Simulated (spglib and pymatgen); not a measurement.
## YAgTe₂ structure problem

```cif
data_AgTe2Y
_chemical_formula_sum 'Y1 Ag1 Te2'
_space_group_name_H-M_alt 'P3m1'
_space_group_IT_number 156
_space_group_name_Hall 'P 3 -2"'
_cell_length_a 4.47962
_cell_length_b 4.47962
_cell_length_c 7.32688
_cell_angle_alpha 90.000
_cell_angle_beta 90.000
_cell_angle_gamma 120.000
loop_
_atom_site_label
_atom_site_type_symbol
_atom_site_symmetry_multiplicity
_atom_site_Wyckoff_symbol
_atom_site_fract_x
_atom_site_fract_y
_atom_site_fract_z
_atom_site_occupancy
Y1 Y 1 a 0.00000 0.00000 0.98428 1
Ag1 Ag 1 b 0.33333 0.66667 0.38715 1
Te1 Te 1 b 0.33333 0.66667 0.76267 1
Te2 Te 1 c 0.66667 0.33333 0.23090 1
```

Compute the powder pattern for Ag Kα radiation (λ = 0.560885 Å).

Simulated powder pattern, Ag Kα, λ = 0.560885 Å (kinematic, ideal powder, no thermal factors, no anomalous dispersion; the 30 strongest lines at most, above 1 %, up to 2θ = 30°):

| 2θ (°) | I/Imax (%) | hkl |
|---|---|---|
| 4.39 | 10 | (0001) |
| 8.29 | 26 | (1 0 -1 0) |
| 8.78 | 14 | (0002) |
| 9.38 | 100 | (1 0 -1 1)+(0 1 -1 1) |
| 12.09 | 72 | (1 0 -1 2)+(0 1 -1 2) |
| 14.39 | 76 | (1 1 -2 0) |
| 15.05 | 3.3 | (1 1 -2 1) |
| 15.60 | 60 | (0 1 -1 3)+(1 0 -1 3) |
| 16.63 | 4.3 | (2 0 -2 0) |
| 16.88 | 16 | (1 1 -2 2) |
| 17.20 | 21 | (0 2 -2 1)+(2 0 -2 1) |
| 17.61 | 3.5 | (0004) |
| 18.83 | 21 | (0 2 -2 2)+(2 0 -2 2) |
| 19.50 | 3.4 | (0 1 -1 4)+(1 0 -1 4) |
| 19.56 | 3.3 | (1 1 -2 3) |
| 21.28 | 25 | (2 0 -2 3)+(0 2 -2 3) |
| 22.05 | 3.7 | (2 1 -3 0) |
| 22.07 | 3.6 | (0005) |
| 22.50 | 19 | (2 1 -3 1)+(1 2 -3 1) |
| 22.81 | 9.9 | (1 1 -2 4) |
| 23.61 | 10 | (0 1 -1 5)+(1 0 -1 5) |
| 23.78 | 21 | (2 1 -3 2)+(1 2 -3 2) |
| 25.05 | 15 | (3 0 -3 0) |
| 25.78 | 27 | (1 2 -3 3)+(2 1 -3 3) |
| 26.44 | 12 | (1 1 -2 5) |
| 26.59 | 4.0 | (3 0 -3 2)+(0 3 -3 2) |
| 27.76 | 6.0 | (2 0 -2 5)+(0 2 -2 5) |
| 27.86 | 6.1 | (1 0 -1 6)+(0 1 -1 6) |
| 28.36 | 2.1 | (1 2 -3 4)+(2 1 -3 4) |
| 29.00 | 9.3 | (2 2 -4 0) |

Structure: Materials Project mp-1215907, relaxed with DFT. Analysis: spglib and pymatgen, 0.01 Å.
